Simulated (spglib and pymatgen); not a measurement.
RbV₃(SeO₆)₂ structure problem

Given:

```yaml
crystal:
  lattice:
    - [7.16851, 0.00000, 0.00000]
    - [-3.58426, 6.20811, 0.00000]
    - [0.00000, 0.00000, 12.09523]
  atoms:
    - { symbol: Rb, position: [0.66667, 0.33333, 0.04150] }
    - { symbol: Rb, position: [0.33333, 0.66667, 0.54150] }
    - { symbol: V, position: [0.33290, 0.20640, 0.70830] }
    - { symbol: V, position: [0.12650, 0.33290, 0.20830] }
    - { symbol: V, position: [0.79360, 0.12650, 0.70830] }
    - { symbol: V, position: [0.66710, 0.79360, 0.20830] }
    - { symbol: V, position: [0.87350, 0.66710, 0.70830] }
    - { symbol: V, position: [0.20640, 0.87350, 0.20830] }
    - { symbol: Se, position: [0.00000, 0.00000, 0.92350] }
    - { symbol: Se, position: [0.00000, 0.00000, 0.42350] }
    - { symbol: Se, position: [0.66667, 0.33333, 0.48990] }
    - { symbol: Se, position: [0.33333, 0.66667, 0.98990] }
    - { symbol: O, position: [0.87520, 0.12600, 0.17810] }
    - { symbol: O, position: [0.74920, 0.87520, 0.67810] }
    - { symbol: O, position: [0.87400, 0.74920, 0.17810] }
    - { symbol: O, position: [0.12480, 0.87400, 0.67810] }
    - { symbol: O, position: [0.25080, 0.12480, 0.17810] }
    - { symbol: O, position: [0.12600, 0.25080, 0.67810] }
    - { symbol: O, position: [0.08280, 0.54150, 0.23230] }
    - { symbol: O, position: [0.54130, 0.08280, 0.73230] }
    - { symbol: O, position: [0.45850, 0.54130, 0.23230] }
    - { symbol: O, position: [0.91720, 0.45850, 0.73230] }
    - { symbol: O, position: [0.45870, 0.91720, 0.23230] }
    - { symbol: O, position: [0.54150, 0.45870, 0.73230] }
    - { symbol: O, position: [0.78820, 0.58740, 0.54950] }
    - { symbol: O, position: [0.20080, 0.78820, 0.04950] }
    - { symbol: O, position: [0.41260, 0.20080, 0.54950] }
    - { symbol: O, position: [0.21180, 0.41260, 0.04950] }
    - { symbol: O, position: [0.79920, 0.21180, 0.54950] }
    - { symbol: O, position: [0.58740, 0.79920, 0.04950] }
    - { symbol: O, position: [0.86880, 0.74590, 0.86230] }
    - { symbol: O, position: [0.12290, 0.86880, 0.36230] }
    - { symbol: O, position: [0.25410, 0.12290, 0.86230] }
    - { symbol: O, position: [0.13120, 0.25410, 0.36230] }
    - { symbol: O, position: [0.87710, 0.13120, 0.86230] }
    - { symbol: O, position: [0.74590, 0.87710, 0.36230] }
```

Problem. What is the symmetry of this crystal? Give space group, standard cell and sites.

Solution. Hexagonal, point group 6, Pearson symbol hP36; the primitive cell holds 36 atoms. Sites, in one of the equivalent choices of origin:

Space group P6₃ (No. 173); a = b = 7.1685 Å, c = 12.0952 Å, α = β = 90.00°, γ = 120.00°

| atom | site | symmetry | x | y | z |
|---|---|---|---|---|---|
| Rb | 2b | 3.. | 0.6667 | 0.3333 | 0.0415 |
| V | 6c | 1 | 0.1265 | 0.3329 | 0.2083 |
| Se | 2a | 3.. | 0.0000 | 0.0000 | 0.4235 |
| Se | 2b | 3.. | 0.6667 | 0.3333 | 0.4899 |
| O | 6c | 1 | 0.2508 | 0.1248 | 0.1781 |
| O | 6c | 1 | 0.0828 | 0.5415 | 0.2323 |
| O | 6c | 1 | 0.2118 | 0.4126 | 0.0495 |
| O | 6c | 1 | 0.1312 | 0.2541 | 0.3623 |

Coordinates from mp-16917 of the Materials Project (computed, not measured). Worked out with spglib and pymatgen to 0.01 Å.
